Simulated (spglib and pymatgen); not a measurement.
**Hf$_{3}$Zn$_{3}$N structure problem**

Space group Fd-3m, origin choice 1 (No. 227); a = 11.921 Å, b = 11.921 Å, c = 11.921 Å, α = 90.00°, β = 90.00°, γ = 90.00°

```json
[
 {"atom": "Hf", "site": "48f", "symmetry": "2.mm", "x": "0.0000", "y": "0.0000", "z": "0.3137"},
 {"atom": "Zn", "site": "32e", "symmetry": ".3m", "x": "0.3317", "y": "0.3317", "z": "0.3317"},
 {"atom": "Zn", "site": "16c", "symmetry": ".-3m", "x": "0.1250", "y": "0.1250", "z": "0.1250"},
 {"atom": "N", "site": "16d", "symmetry": ".-3m", "x": "0.6250", "y": "0.6250", "z": "0.6250"}
]
```

### Question
Which reflections appear in the electron diffraction pattern down [011]?

### Answer
one of each Friedel pair, out to 0.47 1/Å (kinematic intensities, thin crystal, no double diffraction; above 0.5 % of the strongest):

| hkl | g (1/Å) | d (Å) | I (%) |
|---|---|---|---|
| 1 1 -1 | 0.145 | 6.882 | 5.0 |
| 1 -1 1 | 0.145 | 6.882 | 5.0 |
| 0 2 -2 | 0.237 | 4.215 | 0.6 |
| 3 1 -1 | 0.278 | 3.594 | 0.6 |
| 3 -1 1 | 0.278 | 3.594 | 0.6 |
| 400 | 0.336 | 2.980 | 13 |
| 1 3 -3 | 0.366 | 2.735 | 14 |
| 1 -3 3 | 0.366 | 2.735 | 14 |
| 4 2 -2 | 0.411 | 2.433 | 40 |
| 4 -2 2 | 0.411 | 2.433 | 40 |
| 5 1 -1 | 0.436 | 2.294 | 55 |
| 5 -1 1 | 0.436 | 2.294 | 55 |
| 3 3 -3 | 0.436 | 2.294 | 100 |
| 3 -3 3 | 0.436 | 2.294 | 100 |
| 0 4 -4 | 0.475 | 2.107 | 48 |

The structure is the DFT-relaxed one (GGA, GGA+U or r2SCAN) of Materials Project entry mp-722913. Worked out with spglib and pymatgen to 0.01 Å.
